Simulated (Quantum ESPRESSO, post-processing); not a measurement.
# KGeF3 (cubic perovskite type): gap and tunnelling decay against the lattice constant, part 4 of 4

Wanted: energy, gap and decay constants of KGeF3 (cubic perovskite type) over a range of lattice constants.

Quantum ESPRESSO 7.5; plane-wave DFT, PBE, GBRV ultrasoft pseudopotentials.

So far. Step 6 (Ground state, a = 4.43 Å): The run needed 9 iterations to bring the estimated error under 1e-09 Ry.

The structure was built from a prototype and need not be the compound's stable phase.

## Step 10: Self-consistent run, a = 4.695 Å

a4.scf.in reads:

```
&control
  prefix = 'a4.scf'
  outdir = './out'
  pseudo_dir = './pseudo'
  calculation = 'scf'
  tprnfor = .true.
/
&system
  ibrav = 0
  nat = 5
  ntyp = 3
  ecutwfc = 40
  ecutrho = 200
  occupations = 'fixed'
  nbnd = 26
/
&electrons
  conv_thr = 1e-09
  mixing_beta = 0.6
  electron_maxstep = 120
/
ATOMIC_SPECIES
  K   39.0983  k_pbe_v1.4.uspp.F.UPF
  F   18.9984  f_pbe_v1.4.uspp.F.UPF
  Ge  72.6300  ge_pbe_v1.4.uspp.F.UPF
CELL_PARAMETERS angstrom
  4.69500000000000 0.00000000000000 0.00000000000000
  0.00000000000000 4.69500000000000 0.00000000000000
  0.00000000000000 0.00000000000000 4.69500000000000
ATOMIC_POSITIONS crystal
  K   0.000000000000 0.000000000000 0.000000000000
  F   0.500000000000 0.500000000000 0.000000000000
  Ge  0.500000000000 0.500000000000 0.500000000000
  F   0.500000000000 0.000000000000 0.500000000000
  F   0.000000000000 0.500000000000 0.500000000000
K_POINTS automatic
  6 6 6 0 0 0
```

On the command line:

```
OMP_NUM_THREADS=1 mpirun -n 2 pw.x -nk 2 -in a4.scf.in > a4.scf.out
```

The program printed:

```text
[banner, memory and clock lines left out]
Program PWSCF v.7.5 starts
[...]
Message from routine setup:
[...]
number of electrons       =        44.00
     number of Kohn-Sham states=           26
     kinetic-energy cutoff     =      40.0000  Ry
     charge density cutoff     =     200.0000  Ry
[...]
number of k points=    20
[...]
Dense  grid:    33371 G-vectors     FFT dimensions: (  40,  40,  40)
[...]
Starting wfcs are   29 randomized atomic wfcs
[...]
estimated scf accuracy    <       0.60100361 Ry
[...]
estimated scf accuracy    <       0.58907145 Ry
[...]
estimated scf accuracy    <       0.00594294 Ry
[...]
estimated scf accuracy    <       0.00045569 Ry
[...]
estimated scf accuracy    <       0.00001665 Ry
[...]
estimated scf accuracy    <       0.00000039 Ry
[...]
estimated scf accuracy    <       0.00000003 Ry
[...]
estimated scf accuracy    <          5.5E-09 Ry
[...]
highest occupied, lowest unoccupied level (ev):     2.8367    5.3955
!    total energy              =    -416.84686093 Ry
     estimated scf accuracy    <          1.4E-10 Ry
[...]
one-electron contribution =    -275.62562731 Ry
     hartree contribution      =     162.82340246 Ry
     xc contribution           =     -95.19550490 Ry
     ewald contribution        =    -208.84913118 Ry
     convergence has been achieved in   9 iterations
[...]
Total force =     0.000000     Total SCF correction =     0.000000
[...]
```

Wall time 24 s (2 MPI ranks of Arm Neoverse N1, shared host); peak memory 0.25 GiB; 47 s of CPU time.

Read from the output:

```
free energy                          : -5671.4905 eV
valence top, on the run's zero       : 2.837 eV
conduction bottom, on the run's zero : 5.396 eV
gap by band count                    : 2.559 eV
```

## Step 11: Complex band structure, a = 4.695 Å

a4.cbs.in reads:

```
&inputcond
  outdir = './out'
  prefixl = 'a4.scf'
  band_file = 'a4.cbs'
  ikind = 0
  ewind = 4.0
  epsproj = 1e-05
  nz1 = 7
  energy0 = 9.45
  denergy = -0.35
/
3
  0.00000000 0.00000000 1.00000000
  0.50000000 0.00000000 1.00000000
  0.50000000 0.50000000 1.00000000
31
```

On the command line:

```
OMP_NUM_THREADS=1 mpirun -n 2 pwcond.x -in a4.cbs.in > a4.cbs.out
```

The program printed:

```text
[banner, memory and clock lines left out]
Program PWCOND v.7.5 starts
[citation notice left out]

[...]
./out/a4.scf.save/

     IMPORTANT: XC functional enforced from input :
     Exchange-correlation= PBE
                           (   1   4   3   4   0   0   0)
     Any further DFT definition will be discarded
     Please, verify this is what you really want

     Check: negative core charge=   -0.000001
     Reading collected, re-writing distributed wavefunctions

===== INPUT FILE containing the left lead =====

     GEOMETRY:

[...]
0.4623400   0.0000000   9.1000000
[... further energies and points left out ...]
---  E-Ef =   -0.7000000  k =    0.5000000   0.5000000
---  ie =         30  ik =          3
 Nchannels of the left tip =            1
 Right moving states:
   k1(2pi/a)   k2(2pi/a)   E-Ef (eV)
   0.2186651  -0.0000000  -0.7000000
 Left moving states:
   k1(2pi/a)   k2(2pi/a)   E-Ef (eV)
  -0.2186651  -0.0000000  -0.7000000

---  E-Ef =   -1.0500000  k =    0.5000000   0.5000000
---  ie =         31  ik =          3
 Nchannels of the left tip =            0
 Right moving states:
   k1(2pi/a)   k2(2pi/a)   E-Ef (eV)
 Left moving states:
   k1(2pi/a)   k2(2pi/a)   E-Ef (eV)

[...]
```

The job ended after 5.9 min (2 MPI ranks; peak memory 0.18 GiB; 12 min of CPU time).

This step gave:

| Property | Result |
| --- | --- |
| peak of the smallest κ at (1/2, 0) | 0.258 Å⁻¹ |

K across = (0, 0) in the cell's reciprocal vectors; values within 0.0025 1/Å of each other count once, columns are sorted by size at each energy, a dash where no further value was kept. The Im kz of the slowest decaying states by energy, zero at the highest filled level of the SCF mesh:

```
energy (eV)  decay 1 (Å⁻¹)  decay 2 (Å⁻¹)  decay 3 (Å⁻¹)
      -1.05          0.245           0.73          0.872
      -0.70           0.27          0.728          0.882
      -0.35          0.286          0.721          0.886
       0.00          0.295           0.71          0.887
       0.35          0.299          0.695          0.884
       0.70          0.297          0.676          0.878
       1.05           0.29          0.654           0.87
       1.40          0.277          0.629          0.859
       1.75          0.257          0.599          0.845
       2.10          0.226          0.565          0.829
       2.45          0.181          0.527          0.811
       2.80          0.097          0.482           0.79
       3.15          0.429          0.766          0.845
       3.50          0.362          0.739          0.818
       3.85          0.267          0.709          0.789
       4.55          0.157           0.62          0.634
       4.90          0.144           0.48          0.587
       5.25          0.064          0.203          0.531
       5.60           0.46          0.608          0.941
       5.95          0.123          0.326          0.362
       6.30          0.088          0.184          0.394
       6.65          0.044          0.411          0.504
       7.00          0.039          0.394          0.494
       7.35          0.152          0.281          0.345
       7.70          0.216          0.244          0.363
       8.05          0.245          0.412          0.506
       8.40          0.122          0.221          0.289
       8.75          0.137          0.311          0.358
       9.10          0.178          0.368          0.391
       9.45           0.19          0.388          0.412
```

## Step 12: The series side by side

Energy, gap and decay by lattice constant:

```
a (Å)  energy over the lowest (eV a cell)  gap on the mesh (eV)  slowest κ at mid-gap (1/Å)  at k across  peak of κ at the zone centre (1/Å)
4.164                               0.656                  0.89                       0.075   (1/2, 1/2)                                   -
4.297                               0.167                  1.46                       0.122   (1/2, 1/2)                                   -
4.430                               0.000                  1.92                       0.153   (1/2, 1/2)                                   -
4.563                               0.071                  2.28                       0.179   (1/2, 1/2)                                   -
4.695                               0.313                  2.56                       0.198   (1/2, 1/2)                                   -
```

## Step 13: Worked from the printed numbers

Through 10 Å of barrier T ∝ exp(−2κd) is exp(−20 × 0.075) = 0.22 at a = 4.164 Å and exp(−20 × 0.198) = 0.019 at 4.695 Å, interfaces aside.

## Step 14: Summary of results

```json
{"lattice constant of least energy": "4.451 Å", "at a = 4.164 Å: gap, slowest decay at mid-gap": "0.89 eV, 0.075 1/Å", "at a = 4.297 Å: gap, slowest decay at mid-gap": "1.46 eV, 0.122 1/Å", "at a = 4.430 Å: gap, slowest decay at mid-gap": "1.92 eV, 0.153 1/Å", "at a = 4.563 Å: gap, slowest decay at mid-gap": "2.28 eV, 0.179 1/Å", "at a = 4.695 Å: gap, slowest decay at mid-gap": "2.56 eV, 0.198 1/Å"}
```

What this shows: At a = 4.430 Å, the point nearest the energy minimum, the gap is 1.92 eV and the slowest state decays with κ = 0.153 1/Å at mid-gap (PBE, GBRV ultrasoft). A third-order Birch-Murnaghan fit puts the least energy at a = 4.451 Å. As the lattice grows from 4.16 to 4.70 Å the gap rises (0.89 to 2.56 eV) and the slowest decay at mid-gap rises (0.075 to 0.198 1/Å). Of the three points across the current, the slowest decay belongs to (1/2, 1/2) throughout. In a two-band model κ at mid-gap is 0.5123 √(m* E_g/4) with m* in electron masses; the values here ask for m* of 0.10 to 0.23, while κ/E_g runs from 0.078 to 0.084 1/(Å eV). κ at mid-gap is interpolated between grid points. Where the gap is indirect this mass is a fitting number, not a band mass. The cubic structure is imposed; its stability was not tested, and many such compounds tilt or take other structures. Only three points across the current were solved, and the gap is that of the SCF mesh. A semilocal gap is too small, and so are decay constants deep inside it. Spin-orbit coupling is left out; depending on the atoms that carry the levels of interest, it can split and shift them by some tens of meV.

[Logs are printed without paths, hosts, clocks, repeated set-up lines and the standing remarks that a program may print on its own settings, such as how far it seeks lower states.]

[Hosts, paths, dates, database ids (printed as entryN), source tags and the programs' standing remarks are cut or masked in the printed files.]

[Maps of the electrostatic potential energy from the unnamed code leave out the sawtooth potential of an applied field or a dipole correction, so their vacuum need not be flat; planar profiles and work functions include it.]
